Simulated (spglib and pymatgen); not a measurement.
Space group Cmcm (No. 63); a = 4.2866 Å, b = 10.5676 Å, c = 3.8337 Å, α = β = γ = 90.00°

```tsv
atom	site	symmetry	x	y	z
Y	4c	m2m	0.0000	0.1406	0.7500
Si	4c	m2m	0.0000	0.5755	0.2500
```

Task: List the spots of the zero-order Laue zone for the beam along [101].

Result: one of each Friedel pair, out to 0.92 1/Å (kinematic intensities, thin crystal, no double diffraction; above 0.5 % of the strongest):

| hkl | g (1/Å) | d (Å) | I (%) |
|---|---|---|---|
| 020 | 0.189 | 5.284 | 2.5 |
| 1 1 -1 | 0.363 | 2.758 | 93 |
| 1 -1 -1 | 0.363 | 2.758 | 93 |
| 040 | 0.379 | 2.642 | 100 |
| 1 3 -1 | 0.451 | 2.219 | 56 |
| 1 -3 -1 | 0.451 | 2.219 | 56 |
| 1 5 -1 | 0.588 | 1.699 | 14 |
| 1 -5 -1 | 0.588 | 1.699 | 14 |
| 2 0 -2 | 0.700 | 1.429 | 49 |
| 1 7 -1 | 0.749 | 1.335 | 0.6 |
| 1 -7 -1 | 0.749 | 1.335 | 0.6 |
| 080 | 0.757 | 1.321 | 2.6 |
| 2 4 -2 | 0.796 | 1.257 | 20 |
| 2 -4 -2 | 0.796 | 1.257 | 20 |
| 1 9 -1 | 0.921 | 1.086 | 4.5 |
| 1 -9 -1 | 0.921 | 1.086 | 4.5 |

The structure is the DFT-relaxed one (GGA, GGA+U or r2SCAN) of Materials Project entry mp-9972. Worked out with spglib and pymatgen to 0.01 Å.
